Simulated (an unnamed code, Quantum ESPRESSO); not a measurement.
# 1T-SnTe2, 1 layer: the energy at a withheld member of a series

Method. Quantum ESPRESSO 7.5, PBE, GBRV ultrasoft. Cell and atoms are first relaxed; each strained cell is then held and the atoms relax in it. A periodic run with 15 Å of vacuum in the starting cell gives the vacuum levels, and bands follow along a path. The series steps biaxial strain. Energies count from the lowest.

| biaxial strain | energy (eV) |
| --- | --- |
| -4 % | 0.1116 |
| -3 % | 0.0651 |
| -2 % | 0.0317 |
| -1 % | 0.0099 |
| 0 % | 0.0000 |
| 1 % | 0.0009 |
| 2 % | 0.0116 |
| 3 % | 0.0309 |

One more run was made and is withheld. What is the energy at 4 %?

**Worked estimate.** The rows at 2 % and 3 % give a slope of (0.0309 − (0.0116))/(3 − (2)) = 0.0193, so a straight line gives 0.0502 eV. A parabola through these and the row at 1 % gives 0.0588 eV.

**Check.** 0.0582 eV. The line misses by −0.0080 and the parabola by +0.0006 eV. The parabola does better.

Caveats: Semilocal gaps are too small; the 1×1 cell can't ripple over many cells under compression as a free sheet would. No spin-orbit coupling.

Measured cost of this study's runs, whether or not they are used above (PBE, SnTe2, 3 atoms), all on 4 MPI ranks of Arm Neoverse V1, shared host:

| program | run | k-mesh | cutoff | runs | wall time |
| --- | --- | --- | --- | --- | --- |
| Quantum ESPRESSO's pw.x | relaxation of atoms | 12×12×1 | 50 Ry | 9 | 28 s to 2.7 min each |
| Quantum ESPRESSO's pw.x | SCF | 12×12×1 | 40 Ry | 9 | 14 to 21 s each |
| Quantum ESPRESSO's pp.x | post-processing | – | – | 9 | 0.98 to 1 s each |
| Quantum ESPRESSO's pw.x | bands at fixed density | – | 40 Ry | 9 | 20 to 31 s each |

Each time is that of one step. Some steps read the files of earlier runs, which need not all be listed here.
